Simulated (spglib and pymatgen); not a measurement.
```yaml
crystal:
  lattice:
    - [3.97674, 0.00000, 0.00000]
    - [0.00000, 3.97674, 0.00000]
    - [0.00000, 0.00000, 3.97674]
  atoms:
    - { symbol: Mn, position: [0.00000, 0.50000, 0.50000] }
    - { symbol: Mn, position: [0.50000, 0.00000, 0.50000] }
    - { symbol: Mn, position: [0.50000, 0.50000, 0.00000] }
    - { symbol: Ga, position: [0.00000, 0.00000, 0.00000] }
    - { symbol: C, position: [0.50000, 0.50000, 0.50000] }
```

Problem. Compute the reciprocal basis b1, b2, b3 (a_i·b_j = 2π δ_ij).

Solution. rows in 1/Å:
```
1.5800  0.0000  0.0000
0.0000  1.5800  0.0000
0.0000  0.0000  1.5800
```

Zone volume 3.944 Å⁻³.

Problem. Reduce the Γ-centred 12×12×12 Monkhorst–Pack mesh by symmetry and time reversal: how many points are left?

Solution. 84 of 1728.

Coordinates from mp-21313 of the Materials Project (computed, not measured). Analysis: spglib and pymatgen, 0.01 Å.
